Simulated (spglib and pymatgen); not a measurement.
Simulated powder pattern, Co Kα, λ = 1.79026 Å (kinematic, ideal powder, no thermal factors, no anomalous dispersion; the 14 strongest lines at most, above 1 %, up to 2θ = 90°):

| 2θ (°) | I/Imax (%) |
|---|---|
| 10.58 | 3.8 |
| 21.25 | 2.6 |
| 26.31 | 2.6 |
| 34.06 | 100 |
| 37.55 | 32 |
| 43.28 | 11 |
| 43.54 | 1.2 |
| 50.22 | 1.4 |
| 54.15 | 17 |
| 58.61 | 26 |
| 65.53 | 33 |
| 71.72 | 11 |
| 73.47 | 12 |
| 80.13 | 5.6 |

### Question
Pick the candidate that matches the pattern.
A) SrBiIO2, Cmcm (No. 63), a = 5.9501 Å, b = 13.8672 Å, c = 5.8233 Å, α = β = γ = 90.00°
B) ErBi2IO4, P4/mmm (No. 123), a = b = 3.9336 Å, c = 9.7091 Å, α = β = γ = 90.00°
C) ErBi2ClO4, P4/mmm (No. 123), a = b = 3.8419 Å, c = 8.9398 Å, α = β = γ = 90.00°

### Answer
B, ErBi2IO4, P4/mmm (No. 123), a = b = 3.9336 Å, c = 9.7091 Å, α = β = γ = 90.00°

Other candidates: ErBi2ClO4, DFT-relaxed, Materials Project mp-549709; SrBiIO2, DFT-relaxed, Materials Project mp-552547.

The structure is the DFT-relaxed one (GGA, GGA+U or r2SCAN) of Materials Project entry mp-551250. Worked out with spglib and pymatgen to 0.01 Å.
